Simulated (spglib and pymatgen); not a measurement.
Space group Amm2 (No. 38); a = 4.070 Å, b = 3.996 Å, c = 21.527 Å, α = β = γ = 90.00°

```json
[
 {"atom": "Tb", "site": "2b", "symmetry": "mm2", "x": "0.5000", "y": "0.5000", "z": "0.2776"},
 {"atom": "Tb", "site": "2b", "symmetry": "mm2", "x": "0.5000", "y": "0.5000", "z": "0.6132"},
 {"atom": "Co", "site": "2a", "symmetry": "mm2", "x": "0.0000", "y": "0.0000", "z": "0.5548"},
 {"atom": "Ge", "site": "2b", "symmetry": "mm2", "x": "0.5000", "y": "0.5000", "z": "0.0001"},
 {"atom": "Ge", "site": "2b", "symmetry": "mm2", "x": "0.5000", "y": "0.5000", "z": "0.8840"},
 {"atom": "Ge", "site": "2a", "symmetry": "mm2", "x": "0.0000", "y": "0.0000", "z": "0.9992"},
 {"atom": "Ge", "site": "2a", "symmetry": "mm2", "x": "0.0000", "y": "0.0000", "z": "0.8821"},
 {"atom": "Ge", "site": "2a", "symmetry": "mm2", "x": "0.0000", "y": "0.0000", "z": "0.6611"},
 {"atom": "Ge", "site": "2a", "symmetry": "mm2", "x": "0.0000", "y": "0.0000", "z": "0.2349"}
]
```

Task: Expand the sites to the full conventional cell.

Result: 18 atoms, in fractional coordinates:

```json
[
 {"atom": "Tb", "x": "0.5000", "y": "0.0000", "z": "0.7776"},
 {"atom": "Tb", "x": "0.5000", "y": "0.5000", "z": "0.2776"},
 {"atom": "Tb", "x": "0.5000", "y": "0.0000", "z": "0.1132"},
 {"atom": "Tb", "x": "0.5000", "y": "0.5000", "z": "0.6132"},
 {"atom": "Co", "x": "0.0000", "y": "0.0000", "z": "0.5548"},
 {"atom": "Co", "x": "0.0000", "y": "0.5000", "z": "0.0548"},
 {"atom": "Ge", "x": "0.5000", "y": "0.0000", "z": "0.5000"},
 {"atom": "Ge", "x": "0.5000", "y": "0.5000", "z": "0.0000"},
 {"atom": "Ge", "x": "0.5000", "y": "0.0000", "z": "0.3840"},
 {"atom": "Ge", "x": "0.5000", "y": "0.5000", "z": "0.8840"},
 {"atom": "Ge", "x": "0.0000", "y": "0.0000", "z": "0.9992"},
 {"atom": "Ge", "x": "0.0000", "y": "0.5000", "z": "0.4992"},
 {"atom": "Ge", "x": "0.0000", "y": "0.0000", "z": "0.8821"},
 {"atom": "Ge", "x": "0.0000", "y": "0.5000", "z": "0.3821"},
 {"atom": "Ge", "x": "0.0000", "y": "0.0000", "z": "0.6611"},
 {"atom": "Ge", "x": "0.0000", "y": "0.5000", "z": "0.1611"},
 {"atom": "Ge", "x": "0.0000", "y": "0.0000", "z": "0.2349"},
 {"atom": "Ge", "x": "0.0000", "y": "0.5000", "z": "0.7349"}
]
```

The structure is the DFT-relaxed one (GGA, GGA+U or r2SCAN) of Materials Project entry mp-1207154. Worked out with spglib and pymatgen to 0.01 Å.
